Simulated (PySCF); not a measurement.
Gas-phase reaction: 2 HCN + N₂ + 2 HCOOH ⇌ 4 NO + C₄H₆ (butadiene)

Computed with PySCF and rigid-rotor harmonic-oscillator thermochemistry at 1 bar. Table values come from the NASA 1993 polynomials. † marks an energy on the PBE0/def2-TZVP geometry and frequencies; other levels use their own. Open shells (unrestricted): NO (multiplicity 2, electronic degeneracy 4); the rest are closed-shell singlets. Spin-orbit splitting is ignored; it lowers the true energy and changes the entropy of NO. The harmonic model lacks anharmonicity and excited electronic states, which grow with temperature; levels with a mode under 35 cm⁻¹ are left out. Internal rotation in HCOOH, C₄H₆ (butadiene) is treated as a harmonic vibration of one conformer, which makes the entropy rough.

| level | ΔH°(298 K), kJ | minus table | ΔG°(1800 K), kJ |
|---|---|---|---|
| table | 962.2 | - | 905.5 |
| BLYP/def2-TZVP† | 912.0 | -50.2 | 852.5 |
| PBE/def2-TZVP† | 896.2 | -66.0 | 836.7 |
| PBE0/def2-QZVP† | 902.5 | -59.7 | 843.0 |
| PBE0/def2-TZVP | 892.9 | -69.3 | 833.5 |
| LDA/def2-TZVP† | 980.2 | 18.0 | 920.7 |
| ωB97X-V/def2-TZVP† | 900.5 | -61.7 | 841.0 |
